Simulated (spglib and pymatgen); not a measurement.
Space group Imma (No. 74); a = 4.1338 Å, b = 4.1509 Å, c = 15.3593 Å, α = 90.00°, β = 90.00°, γ = 90.00°

```json
[
 {"atom": "Nd", "site": "4e", "symmetry": "mm2", "x": "0.0000", "y": "0.2500", "z": "0.6205"},
 {"atom": "Si", "site": "4e", "symmetry": "mm2", "x": "0.0000", "y": "0.2500", "z": "0.0365"},
 {"atom": "Ge", "site": "4e", "symmetry": "mm2", "x": "0.0000", "y": "0.2500", "z": "0.2005"}
]
```

The cell is strained by -2 % along [111]; perpendicular directions and fractional coordinates are kept.

Give the symmetry of the changed crystal and its independent sites.

Triclinic, point group -1 (order 2, from 8), Pearson symbol aP6. Geometry alone; nothing is said of energy. Sites in one of the equivalent settings:

Space group P-1 (No. 2); a = 4.129 Å, b = 4.146 Å, c = 8.055 Å, α = 104.35°, β = 104.29°, γ = 90.14°

| atom | site | symmetry | x | y | z |
|---|---|---|---|---|---|
| Nd | 2i | 1 | 0.6205 | 0.3705 | 0.2410 |
| Si | 2i | 1 | 0.0365 | 0.7865 | 0.0729 |
| Ge | 2i | 1 | 0.7996 | 0.0495 | 0.5991 |

Coordinates from mp-1077182 of the Materials Project (computed, not measured). Analysis: spglib and pymatgen, 0.01 Å.
